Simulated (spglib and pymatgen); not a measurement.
A powder of La2Ir7 is hexagonal.

Simulated powder pattern, Cu Kα, λ = 1.54184 Å (kinematic, ideal powder, no thermal factors, no anomalous dispersion; the 18 strongest lines at most, above 1 %, up to 2θ = 90°):

```csv
2θ (°),I/Imax (%)
19.06,14
19.36,22
30.51,16
33.33,18
38.68,8.0
38.83,27
39.28,100
40.06,8.7
41.04,30
42.39,9.1
42.44,32
44.01,22
45.81,17
60.51,14
63.57,25
70.00,27
73.59,9.0
84.48,24
```

Index the lines and give the lattice centring and cell parameters.

Centring P, a = b = 5.3765 Å, c = 26.3883 Å, α = β = 90.00°, γ = 120.00°. Lines: 19.06° (1 0 -1 0), 19.36° (1 0 -1 1), 30.51° (1 0 -1 7), 33.33° (1 1 -2 0), 38.68° (2 0 -2 0), 38.83° (2 0 -2 1), 39.28° (1 1 -2 6), 40.06° (2 0 -2 3), 41.04° (0 0 0 12), 42.39° (1 0 -1 11), 42.44° (2 0 -2 5), 44.01° (2 0 -2 6), 45.81° (2 0 -2 7), 60.51° (2 0 -2 13), 63.57° (3 0 -3 6), 70.00° (2 2 -4 0), 73.59° (1 1 -2 18), 84.48° (2 2 -4 12). The structure behind the pattern has space group P6₃/mmc (No. 194); the lines alone need not fix it.

Coordinates from mp-1195853 of the Materials Project (computed, not measured). (spglib and pymatgen; tolerance 0.01 Å.)
